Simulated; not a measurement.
Input for the program: U-PBE0/def2-TZVPP on TaP, 2S+1 = 5, a spin state set in the input, which need not be the lowest. Elements past Kr take the def2 small-core potentials; no spin–orbit coupling.

Input for the program:
```yaml
crystal:
  periodic: [false, false, false]
  atoms:
    - {symbol: Ta, position_ang: [0.00000000, 0.00000000, 0.00000000]}
    - {symbol: P, position_ang: [0.00000000, 0.00000000, 2.63100000]}
basis:
  gaussian:
    orbitals: def2-TZVPP
hamiltonian:
  xc: {name: PBE0}
magnetization: {spin_polarized: true, initial_magnetization: 4}
relax: {f_tol: 0.002, max_steps: 120}
```

The log:

```
WARN dft: RAYON_NUM_THREADS=1 ignored (pool sized by the plan → 1); use --threads N
Functional definition: PBE0
integrals: 0.03 GiB planned
708 factors; their error is unknown
mean field: 0.34 GiB planned
mean field evaluation 1: about -10829.3348 eV, gradient 1.6e1 eV
mean field evaluation 2: about -10792.7523 eV, gradient 7.1e1 eV
mean field evaluation 4: about -10831.0505 eV, gradient 4.8e0 eV
mean field evaluation 8: about -10831.2844 eV, gradient 6.2e-1 eV
mean field evaluation 16: about -10831.3074 eV, gradient 2.0e-2 eV
mean field evaluation 32: about -10831.3074 eV, gradient 1.6e-5 eV
mean field evaluation 64: about -10830.4497 eV, gradient 7.5e-1 eV
mean field evaluation 96: about -10831.2359 eV, gradient 4.6e-1 eV
mean field evaluation 128: about -10830.5319 eV, gradient 4.4e-2 eV
mean field -10831.30737224 eV, -398.0432042061 hartree, gradient 4.9e-6 eV, S^2 6.296146; 12 other end points of the search recorded, 0 dependent functions left out
the calculation of the forces begins
reference -10831.30739776 eV, -398.0432051437 hartree; 16, 12 occupied and 82, 86 virtual orbitals, 708 factors
relax step   1: F+E_penalty+E_count = -10831.30737224 eV  Δ(F+E_penalty+E_count) = +0.000e0 eV  max|allowed force component| = 3.308e0 eV/Å  Δτ_max = 0.0000 Å  (532 SCF iters, accepted)
these checks for a lower state are left out or cut short: starts, cluster_reference, orbital_swaps, neighbouring_geometries, increment
integrals: 0.03 GiB planned
708 factors; their error is unknown
mean field: 0.35 GiB planned
mean field -10832.10148963 eV, -398.0723874817 hartree, gradient 1.6e-5 eV, S^2 6.044778; 0 other end points of the search recorded, 0 dependent functions left out
the calculation of the forces begins
reference -10832.10151589 eV, -398.0723884467 hartree; 16, 12 occupied and 82, 86 virtual orbitals, 708 factors
relax step   2: F+E_penalty+E_count = -10832.10148963 eV  Δ(F+E_penalty+E_count) = -7.941e-1 eV  max|allowed force component| = 5.999e-1 eV/Å  Δτ_max = 0.1950 Å  (84 SCF iters, accepted)
these checks for a lower state are left out or cut short: starts, cluster_reference, orbital_swaps, neighbouring_geometries, increment
integrals: 0.03 GiB planned
708 factors; their error is unknown
mean field: 0.34 GiB planned
mean field evaluation 160: about -10832.1038 eV, gradient 1.2e-1 eV
mean field -10832.10779095 eV, -398.0726190510 hartree, gradient 1.0e-5 eV, S^2 6.052718; 0 other end points of the search recorded, 0 dependent functions left out
the calculation of the forces begins
reference -10832.10781713 eV, -398.0726200133 hartree; 16, 12 occupied and 82, 86 virtual orbitals, 708 factors
relax step   3: F+E_penalty+E_count = -10832.10779095 eV  Δ(F+E_penalty+E_count) = -6.301e-3 eV  max|allowed force component| = 2.797e-1 eV/Å  Δτ_max = 0.0214 Å  (68 SCF iters, accepted)
these checks for a lower state are left out or cut short: starts, cluster_reference, orbital_swaps, neighbouring_geometries, increment
integrals: 0.03 GiB planned
708 factors; their error is unknown
mean field: 0.35 GiB planned
mean field -10832.10982313 eV, -398.0726937324 hartree, gradient 1.1e-5 eV, S^2 6.049841; 0 other end points of the search recorded, 0 dependent functions left out
the calculation of the forces begins
reference -10832.10984934 eV, -398.0726946956 hartree; 16, 12 occupied and 82, 86 virtual orbitals, 708 factors
relax step   4: F+E_penalty+E_count = -10832.10982313 eV  Δ(F+E_penalty+E_count) = -2.032e-3 eV  max|allowed force component| = 9.015e-4 eV/Å  Δτ_max = 0.0072 Å  (78 SCF iters, accepted)
integrals: 0.03 GiB planned
708 factors; their error is unknown
mean field: 0.35 GiB planned
mean field evaluation 192: about -10832.1098 eV, gradient 7.0e-3 eV
mean field -10832.10982313 eV, -398.0726937324 hartree, gradient 1.1e-5 eV, S^2 6.049841; 4 other end points of the search recorded, 0 dependent functions left out
the calculation of the forces begins
reference -10832.10984934 eV, -398.0726946956 hartree; 16, 12 occupied and 82, 86 virtual orbitals, 708 factors
Total energy: -10832.10984934 eV, -398.0726946956 hartree
Atom 0 at    -0.000000    -0.000000     0.180821 Å, force     0.000000    -0.000000     0.000901 eV/Å
Atom 1 at     0.000000     0.000000     2.450179 Å, force    -0.000000     0.000000    -0.000901 eV/Å
Dipole moment:    -0.000000     0.000000    -0.845160 e Å
```

The calculation finished and met its thresholds.

Cost: around 60 core-seconds (rough).
